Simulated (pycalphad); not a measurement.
**Phase fractions of Ti-19.88Al (at.%)**

CALPHAD calculation (pycalphad, COST 507 light-alloy database (1999)), 1 atm. The database dates from 1999; later assessments differ in places, in temperatures and in the compounds included. Phase fractions are per mole of atoms. Kinetics are ignored, which matters at the lower temperatures.

| T (K) | LIQUID | BCC_A2 | HCP_A3 | ALM_D019 |
|---|---|---|---|---|
| 1475 | - | 1.000 | - | - |
| 1400 | - | … | … | - |
| 1325 | - | - | 1.000 | - |
| 1250 | - | - | 0.809 | 0.191 |
| 1175 | - | - | 0.489 | 0.511 |
| 1100 | - | - | 0.311 | 0.689 |
| 1025 | - | - | 0.210 | 0.790 |
| 950 | - | - | 0.157 | 0.843 |
| 875 | - | - | 0.136 | 0.864 |
| 800 | - | - | 0.137 | 0.863 |
| 725 | - | - | … | … |
| 650 | - | - | 0.178 | 0.822 |
| 575 | - | - | 0.205 | 0.795 |
| 500 | - | - | 0.228 | 0.772 |

Problem. Complete the blanks.

Solution. 
- 1400, BCC_A2: 0.869
- 1400, HCP_A3: 0.131
- 725, HCP_A3: 0.154
- 725, ALM_D019: 0.846

Database names, with the compositions (at.%) that they take in these runs: ALM_D019: Ti 77-79 Al 21-23. BCC_A2 is bcc; HCP_A3 is hcp.
